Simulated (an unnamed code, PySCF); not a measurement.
Isomers of C2H2: 1 is C#C, 2 is [C]=C; one conformer of each (the lowest of an xTB search), B3LYP-D3(BJ)/def2-TZVP minima.
Isomer 1 (charge 0, multiplicity 1):
```xyz
4

C      0.586     0.066    -0.101
C     -0.586    -0.066     0.101
H      1.627     0.183    -0.281
H     -1.627    -0.183     0.281
```
Isomer 2 (charge 0, multiplicity 1, Z-matrix in Å and degrees):
```
C
C 1 1.2908
H 1 1.0874 2 120.47
H 1 1.0874 3 119.08 2 180.00
```

Quantity: the electronic energy of isomer 2 less that of isomer 1.

No zero-point or thermal terms.

Cores are frozen in the correlated methods. CBS(a, b) extrapolates the correlation energy as X⁻³ and adds the Hartree–Fock energy of set b.

Codes used: unnamed code; PySCF for the dispersion terms.

Costs are ratios of core time to PBE/def2-TZVPP (roughly 0.9 s), for whole runs (searches for the state included, and forces where a run took them) on one shared machine, so rough; each difference counts from 189.2 kJ/mol (CCSD(T)/CBS(cc-pVTZ, cc-pVQZ), a level with limits of its own).

```
level                        basis functions  cost
---------------------------  ---------------  ----
SVWN5/def2-TZVPP                          90  ×0.8
B3LYP-D3(BJ)/def2-TZVPP                   90  ×0.9
BHLYP/def2-TZVPP                          90    ×1
BHLYP-D3(BJ)/def2-TZVPP                   90    ×1
PBE/def2-TZVPP                            90    ×1
CCSD(T)/cc-pVDZ                           38    ×1
CAM-B3LYP-D3(BJ)/def2-TZVPP               90    ×1
B2PLYP/def2-TZVPP                         90    ×1
B2PLYP-D3(BJ)/def2-TZVPP                  90    ×1
B97M-V/def2-TZVPP                         90    ×2
CCSD(T)/cc-pVTZ                           88    ×4
CCSD(T)/cc-pVQZ                          170   ×30
```

Task: What does the step from CCSD(T)/cc-pVTZ to CCSD(T)/cc-pVQZ cost and buy?

Result: 88 to 170 functions, cost ×7 (rough); the difference goes from -3.8 to -1.5 kJ/mol.

Each difference (kJ/mol): SVWN5/def2-TZVPP 13.9; B3LYP-D3(BJ)/def2-TZVPP -8.8; BHLYP/def2-TZVPP -15.6; BHLYP-D3(BJ)/def2-TZVPP -16.2; PBE/def2-TZVPP -0.4; CCSD(T)/cc-pVDZ -17.8; CAM-B3LYP-D3(BJ)/def2-TZVPP -7.1; B2PLYP/def2-TZVPP 3.2; B2PLYP-D3(BJ)/def2-TZVPP 2.8; B97M-V/def2-TZVPP -20.2; CCSD(T)/cc-pVTZ -3.8; CCSD(T)/cc-pVQZ -1.5.
